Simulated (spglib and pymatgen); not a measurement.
## CsTeF5: one structure

```cif
data_Cs4F20Te4
_chemical_formula_sum 'Cs4 Te4 F20'
_space_group_name_H-M_alt 'Pnma'
_space_group_IT_number 62
_space_group_name_Hall '-P 2ac 2n'
_cell_length_a 10.09524
_cell_length_b 6.62501
_cell_length_c 8.21266
_cell_angle_alpha 90.000
_cell_angle_beta 90.000
_cell_angle_gamma 90.000
loop_
_atom_site_label
_atom_site_type_symbol
_atom_site_symmetry_multiplicity
_atom_site_Wyckoff_symbol
_atom_site_fract_x
_atom_site_fract_y
_atom_site_fract_z
_atom_site_occupancy
Cs1 Cs 4 c 0.17030 0.25000 0.63413 1
Te1 Te 4 c 0.06735 0.25000 0.13829 1
F1 F 8 d 0.13515 0.04688 0.97924 1
F2 F 8 d 0.06943 0.03648 0.30785 1
F3 F 4 c 0.24967 0.25000 0.19418 1
```

### Question
With the formal charges Cs +1, Te +4, F -1, give the electrostatic site potentials and the Ewald energy per formula unit.

### Answer
Ewald energy -104.82 eV per CsTeF5 (-10113 kJ/mol). Potentials: Cs (4c) -9.78 V, Te (4c) -34.54 V, F (8d at 0.135, 0.047, 0.979) 13.47 V, F (8d at 0.069, 0.036, 0.308) 11.52 V, F (4c) 11.69 V (zero of potential: the cell average). This is the point-charge term alone, without repulsion, polarisation or covalency.

The structure is the DFT-relaxed one (GGA, GGA+U or r2SCAN) of Materials Project entry mp-541628. Analysis: spglib and pymatgen, 0.01 Å.
